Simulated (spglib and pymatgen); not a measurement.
Space group P6₃/mmc (No. 194); a = b = 5.913 Å, c = 14.451 Å, α = β = 90.00°, γ = 120.00°

| atom | site | symmetry | x | y | z |
|---|---|---|---|---|---|
| Ba | 4f | 3m. | 0.6667 | 0.3333 | 0.0890 |
| Ba | 2b | -6m2 | 0.0000 | 0.0000 | 0.2500 |
| In | 2a | -3m. | 0.0000 | 0.0000 | 0.0000 |
| Ru | 4f | 3m. | 0.3333 | 0.6667 | 0.1635 |
| O | 12k | .m. | 0.1733 | 0.3465 | 0.0859 |
| O | 6h | mm2 | 0.0214 | 0.5107 | 0.2500 |

Decompose the zone-centre vibrations into irreducible representations and say which are IR or Raman active.

Point group 6/mmm, 30 atoms in the primitive cell, 90 modes. Γ = 5A1g + 2A2g + 6B1g + B2g + 6E1g + 8E2g + A1u + 7A2u + 2B1u + 6B2u + 9E1u + 7E2u. Acoustic: A2u + E1u. IR active: 6A2u + 8E1u. Raman active: 5A1g + 6E1g + 8E2g. Silent: 2A2g + 6B1g + B2g + A1u + 2B1u + 6B2u + 7E2u. (Labels as in phonopy's character tables, standard setting.)

Coordinates from mp-22352 of the Materials Project (computed, not measured). (spglib and pymatgen; tolerance 0.01 Å.)
